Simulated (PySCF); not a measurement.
C₂H₄ClFSi₂, SMILES F[Si@@H](Cl)C#C[SiH3].

Geometry: PBE0-D3(BJ)/def2-SVP. The structure was generated by enumeration; whether it is a known compound was not checked.

Calculation: PySCF 2.14.0 with PBE0-D3(BJ)/def2-SVP.

Frequencies are harmonic and unscaled.

A small imaginary wavenumber (i) marks a very flat motion, where grid noise or a shallow saddle decides the sign.

Computed harmonic wavenumbers and intensities:
```json
[
 {"mode": "1", "ν (cm⁻¹)": "16i", "IR (km/mol)": "0.0", "moving atoms (share of kinetic energy)": "H 96 %"},
 {"mode": "2", "ν (cm⁻¹)": "58", "IR (km/mol)": "0.1", "moving atoms (share of kinetic energy)": "Cl 36 %, Si 24 %, C 19 %, F 14 %"},
 {"mode": "3", "ν (cm⁻¹)": "82", "IR (km/mol)": "1.1", "moving atoms (share of kinetic energy)": "C 48 %, F 20 %, Si 18 %, H 11 %"},
 {"mode": "4", "ν (cm⁻¹)": "190", "IR (km/mol)": "4.7", "moving atoms (share of kinetic energy)": "C 50 %, Cl 20 %, Si 11 %, F 9 %, H 9 %"},
 {"mode": "5", "ν (cm⁻¹)": "223", "IR (km/mol)": "9.6", "moving atoms (share of kinetic energy)": "F 43 %, C 33 %, Si 9 %"},
 {"mode": "6", "ν (cm⁻¹)": "265", "IR (km/mol)": "10.3", "moving atoms (share of kinetic energy)": "C 28 %, F 28 %, Si 21 %, Cl 15 %"},
 {"mode": "7", "ν (cm⁻¹)": "361", "IR (km/mol)": "5.7", "moving atoms (share of kinetic energy)": "C 46 %, Si 26 %, Cl 11 %, H 10 %"},
 {"mode": "8", "ν (cm⁻¹)": "387", "IR (km/mol)": "5.5", "moving atoms (share of kinetic energy)": "C 78 %, H 8 %"},
 {"mode": "9", "ν (cm⁻¹)": "465", "IR (km/mol)": "42.7", "moving atoms (share of kinetic energy)": "Si 64 %, C 25 %"},
 {"mode": "10", "ν (cm⁻¹)": "583", "IR (km/mol)": "93.4", "moving atoms (share of kinetic energy)": "Si 51 %, Cl 38 %"},
 {"mode": "11", "ν (cm⁻¹)": "676", "IR (km/mol)": "44.7", "moving atoms (share of kinetic energy)": "H 74 %, C 16 %, Si 10 %"},
 {"mode": "12", "ν (cm⁻¹)": "677", "IR (km/mol)": "41.8", "moving atoms (share of kinetic energy)": "H 74 %, C 16 %, Si 10 %"},
 {"mode": "13", "ν (cm⁻¹)": "812", "IR (km/mol)": "63.7", "moving atoms (share of kinetic energy)": "H 73 %, C 21 %"},
 {"mode": "14", "ν (cm⁻¹)": "829", "IR (km/mol)": "551.2", "moving atoms (share of kinetic energy)": "C 42 %, Si 28 %, H 22 %"},
 {"mode": "15", "ν (cm⁻¹)": "832", "IR (km/mol)": "87.2", "moving atoms (share of kinetic energy)": "H 78 %, C 9 %"},
 {"mode": "16", "ν (cm⁻¹)": "916", "IR (km/mol)": "357.8", "moving atoms (share of kinetic energy)": "H 71 %, Si 17 %, F 11 %"},
 {"mode": "17", "ν (cm⁻¹)": "936", "IR (km/mol)": "19.8", "moving atoms (share of kinetic energy)": "H 92 %"},
 {"mode": "18", "ν (cm⁻¹)": "936", "IR (km/mol)": "32.0", "moving atoms (share of kinetic energy)": "H 93 %"},
 {"mode": "19", "ν (cm⁻¹)": "938", "IR (km/mol)": "150.2", "moving atoms (share of kinetic energy)": "H 35 %, Si 33 %, F 29 %"},
 {"mode": "20", "ν (cm⁻¹)": "2251", "IR (km/mol)": "12.9", "moving atoms (share of kinetic energy)": "H 61 %, C 38 %"},
 {"mode": "21", "ν (cm⁻¹)": "2256", "IR (km/mol)": "72.2", "moving atoms (share of kinetic energy)": "C 62 %, H 38 %"},
 {"mode": "22", "ν (cm⁻¹)": "2259", "IR (km/mol)": "79.0", "moving atoms (share of kinetic energy)": "H 96 %"},
 {"mode": "23", "ν (cm⁻¹)": "2261", "IR (km/mol)": "76.9", "moving atoms (share of kinetic energy)": "H 95 %"},
 {"mode": "24", "ν (cm⁻¹)": "2325", "IR (km/mol)": "89.6", "moving atoms (share of kinetic energy)": "H 97 %"}
]
```
